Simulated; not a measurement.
Input (CCSDT/cc-pVDZ):

Input for the program:
```yaml
crystal:
  periodic: [false, false, false]
  atoms:
    - {symbol: B, position_ang: [-0.00000000, -0.00000000, -0.81583074]}
    - {symbol: N, position_ang: [0.00000000, 0.00000000, 0.38359459]}
    - {symbol: H, position_ang: [0.00000000, 0.00000000, 1.39399155]}
basis:
  gaussian:
    orbitals: cc-pVDZ
total_charge: 1
magnetization: {spin_polarized: false}
correlation: {method: ccsdt, electrons: outside_noble_gas}
```

End of the output:

```
integrals: 0.01 GiB planned
577 factors; integrals over basis functions are off by at most 1.5e-7 eV
mean field: 0.06 GiB planned
mean field evaluation 1: about -2145.1284 eV, gradient 6.8e1 eV
mean field evaluation 2: about -2145.1283 eV, gradient 6.8e1 eV
mean field evaluation 4: about -2155.6816 eV, gradient 4.1e0 eV
mean field evaluation 8: about -2155.8108 eV, gradient 1.0e-1 eV
mean field evaluation 16: about -2155.7843 eV, gradient 1.8e0 eV
mean field evaluation 32: about -2155.7883 eV, gradient 8.9e-1 eV
mean field evaluation 64: about -2150.0344 eV, gradient 2.4e-4 eV
a density is far from that of the atoms, so the factors are made again for it
596 factors; integrals over basis functions are off by at most 1.4e-7 eV
mean field: 0.06 GiB planned
mean field evaluation 96: about -2145.1284 eV, gradient 6.8e1 eV
mean field evaluation 128: about -2155.8028 eV, gradient 5.6e-1 eV
mean field evaluation 160: about -2150.0344 eV, gradient 7.4e-4 eV
mean field -2155.81088848 eV, -79.2245888905 hartree, gradient 1.5e-6 eV, S^2 0.000000; 6 other end points of the search recorded, 0 dependent functions left out; unrestricted orbitals would lower it
mean field evaluation 192: about -2155.8109 eV, gradient 1.0e-1 eV
mean field evaluation 224: about -2157.3097 eV, gradient 1.4e0 eV
mean field evaluation 256: about -2157.3280 eV, gradient 2.0e0 eV
mean field evaluation 288: about -2155.8022 eV, gradient 3.6e-1 eV
determinant -2155.81088848 eV, -79.2245888905 hartree, with singles and doubles -2162.20251036 eV, -79.4594766624 hartree
determinant -2150.03438872 eV, -79.0123064397 hartree, with singles and doubles -2155.12723094 eV, -79.1994649394 hartree
unrestricted determinant -2157.38111508 eV, -79.2822936539 hartree, S^2 1.0357
2 core orbitals not correlated
reference -2155.81088848 eV, -79.2245888905 hartree; 4, 4 occupied and 27, 27 virtual orbitals, 596 factors
second order -6.16647261 eV of doubles, -0.00000000 eV of singles
coupled cluster: 0.08 GiB planned
cycle   1  -6.10783854 eV  change    5.9e-2 eV  update   9.1e-2
cycle   2  -6.43171775 eV  change   -3.2e-1 eV  update   4.8e-2
cycle   3  -6.68164590 eV  change   -2.5e-1 eV  update   2.2e-2
cycle   4  -6.67196504 eV  change    9.7e-3 eV  update   8.1e-3
cycle   5  -6.66196393 eV  change    1.0e-2 eV  update   3.9e-3
cycle   6  -6.66248985 eV  change   -5.3e-4 eV  update   2.1e-3
cycle   7  -6.66467650 eV  change   -2.2e-3 eV  update   7.0e-4
cycle   8  -6.66501625 eV  change   -3.4e-4 eV  update   3.5e-4
cycle   9  -6.66461783 eV  change    4.0e-4 eV  update   1.1e-4
cycle  10  -6.66468219 eV  change   -6.4e-5 eV  update   6.1e-5
cycle  11  -6.66457535 eV  change    1.1e-4 eV  update   2.7e-5
cycle  12  -6.66460044 eV  change   -2.5e-5 eV  update   1.0e-5
cycle  13  -6.66458859 eV  change    1.2e-5 eV  update   4.7e-6
cycle  14  -6.66459187 eV  change   -3.3e-6 eV  update   1.2e-6
cycle  15  -6.66459070 eV  change    1.2e-6 eV  update   4.8e-7
cycle  16  -6.66459110 eV  change   -4.0e-7 eV  update   2.3e-7
Total energy: -2162.47547958 eV, -79.4695080960 hartree
```
